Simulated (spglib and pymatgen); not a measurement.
KZnBH4Cl2 structure problem

```cif
data_H8B2Cl4K2Zn2
_chemical_formula_sum 'K2 Zn2 B2 H8 Cl4'
_space_group_name_H-M_alt 'P21/m'
_space_group_IT_number 11
_space_group_name_Hall '-P 2yb'
_cell_length_a 6.87981
_cell_length_b 6.18539
_cell_length_c 8.04576
_cell_angle_alpha 90.000
_cell_angle_beta 101.359
_cell_angle_gamma 90.000
loop_
_atom_site_label
_atom_site_type_symbol
_atom_site_symmetry_multiplicity
_atom_site_Wyckoff_symbol
_atom_site_fract_x
_atom_site_fract_y
_atom_site_fract_z
_atom_site_occupancy
K1 K 2 e 0.50850 0.25000 0.25380 1
Zn1 Zn 2 e 0.02680 0.75000 0.33810 1
B1 B 2 e 0.19630 0.25000 0.89830 1
H1 H 2 e 0.62870 0.75000 0.10230 1
H2 H 4 f 0.13110 0.07940 0.82270 1
H3 H 2 e 0.14070 0.25000 0.03250 1
Cl1 Cl 2 e 0.03790 0.25000 0.39850 1
Cl2 Cl 2 e 0.35220 0.75000 0.33580 1
```

Q: List the strongest reflections for Cu Kα radiation (λ = 1.54184 Å).

A: Simulated powder pattern, Cu Kα, λ = 1.54184 Å (kinematic, ideal powder, no thermal factors, no anomalous dispersion; the 30 strongest lines at most, above 1 %, up to 2θ = 90°):

| 2θ (°) | d (Å) | I/Imax (%) | hkl |
|---|---|---|---|
| 11.22 | 7.888 | 100 | (001) |
| 13.13 | 6.745 | 29 | (100) |
| 18.23 | 4.867 | 16 | (011) |
| 18.92 | 4.690 | 36 | (101) |
| 21.17 | 4.196 | 65 | (-1 1 1) |
| 22.54 | 3.944 | 22 | (002) |
| 23.81 | 3.737 | 8.7 | (111) |
| 26.43 | 3.373 | 37 | (200) |
| 26.62 | 3.349 | 10 | (-2 0 1) |
| 26.81 | 3.326 | 11 | (012) |
| 28.37 | 3.145 | 15 | (102) |
| 28.87 | 3.093 | 75 | (020) |
| 31.06 | 2.879 | 19 | (021) |
| 31.32 | 2.856 | 7.8 | (-2 0 2) |
| 34.10 | 2.629 | 17 | (003) |
| 34.74 | 2.582 | 17 | (121) |
| 36.94 | 2.434 | 11 | (022) |
| 37.13 | 2.421 | 22 | (-1 1 3) |
| 39.54 | 2.279 | 24 | (220) |
| 40.92 | 2.205 | 9.1 | (122) |
| 42.18 | 2.143 | 15 | (-3 1 1) |
| 44.00 | 2.058 | 8.9 | (301) |
| 45.27 | 2.003 | 16 | (023) |
| 46.51 | 1.953 | 9.0 | (311) |
| 47.77 | 1.904 | 8.6 | (-3 0 3) |
| 48.45 | 1.879 | 9.4 | (014) |
| 53.48 | 1.713 | 9.6 | (321) |
| 56.78 | 1.621 | 9.4 | (-3 2 3) |
| 59.81 | 1.546 | 7.7 | (040) |
| 60.57 | 1.529 | 7.9 | (015) |

The structure is the DFT-relaxed one (GGA, GGA+U or r2SCAN) of Materials Project entry mp-1105530. Worked out with spglib and pymatgen to 0.01 Å.
